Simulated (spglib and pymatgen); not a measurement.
Space group Cmmm (No. 65); a = 4.0832 Å, b = 21.5327 Å, c = 4.0461 Å, α = β = γ = 90.00°

```tsv
atom	site	symmetry	x	y	z
Lu	4j	m2m	0.5000	0.3310	0.5000
Ni	4i	m2m	0.0000	0.3884	0.0000
Ge	4i	m2m	0.0000	0.2829	0.0000
Ge	4j	m2m	0.5000	0.0574	0.5000
Ge	4i	m2m	0.0000	0.0577	0.0000
```

Expand the sites to the full conventional cell.

20 atoms, in fractional coordinates:

| atom | x | y | z |
|---|---|---|---|
| Lu | 0.0000 | 0.1690 | 0.5000 |
| Lu | 0.0000 | 0.8310 | 0.5000 |
| Lu | 0.5000 | 0.3310 | 0.5000 |
| Lu | 0.5000 | 0.6690 | 0.5000 |
| Ni | 0.0000 | 0.3884 | 0.0000 |
| Ni | 0.0000 | 0.6116 | 0.0000 |
| Ni | 0.5000 | 0.1116 | 0.0000 |
| Ni | 0.5000 | 0.8884 | 0.0000 |
| Ge | 0.0000 | 0.2829 | 0.0000 |
| Ge | 0.0000 | 0.7171 | 0.0000 |
| Ge | 0.5000 | 0.2171 | 0.0000 |
| Ge | 0.5000 | 0.7829 | 0.0000 |
| Ge | 0.0000 | 0.4426 | 0.5000 |
| Ge | 0.0000 | 0.5574 | 0.5000 |
| Ge | 0.5000 | 0.0574 | 0.5000 |
| Ge | 0.5000 | 0.9426 | 0.5000 |
| Ge | 0.0000 | 0.0577 | 0.0000 |
| Ge | 0.0000 | 0.9423 | 0.0000 |
| Ge | 0.5000 | 0.4423 | 0.0000 |
| Ge | 0.5000 | 0.5577 | 0.0000 |

The structure is the DFT-relaxed one (GGA, GGA+U or r2SCAN) of Materials Project entry mp-1079715. (spglib and pymatgen; tolerance 0.01 Å.)
